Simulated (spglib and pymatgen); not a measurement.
Simulated powder pattern, Cu Kα, λ = 1.54184 Å (kinematic, ideal powder, no thermal factors, no anomalous dispersion; the 14 strongest lines at most, above 1 %, up to 2θ = 90°):

```tsv
2θ (°)	I/Imax (%)
27.93	51
31.30	100
34.38	78
39.91	32
47.18	100
49.41	12
51.57	30
53.67	44
65.31	11
67.13	21
77.65	32
81.05	21
82.73	12
86.08	26
```

Problem. Which structure gives this pattern?
(A) SbOsSe, P2₁/c (No. 14), a = 6.4542 Å, b = 6.3758 Å, c = 6.4983 Å, α = γ = 90.00°, β = 112.91°
(B) SbPdSe, P2₁3 (No. 198), a = b = c = 6.3894 Å, α = β = γ = 90.00°
(C) Cs2Pd3Se4, Fmmm (No. 69), a = 6.5640 Å, b = 11.1647 Å, c = 14.5573 Å, α = β = γ = 90.00°
(D) SbSeBr, Pnma (No. 62), a = 8.4918 Å, b = 4.0408 Å, c = 10.7135 Å, α = β = γ = 90.00°

Solution. B, SbPdSe, P2₁3 (No. 198), a = b = c = 6.3894 Å, α = β = γ = 90.00°

Other candidates: SbSeBr, DFT-relaxed, Materials Project mp-1209072; SbOsSe, DFT-relaxed, Materials Project mp-1101771; Cs2Pd3Se4, DFT-relaxed, Materials Project mp-11694.

Coordinates from mp-4368 of the Materials Project (computed, not measured). Worked out with spglib and pymatgen to 0.01 Å.
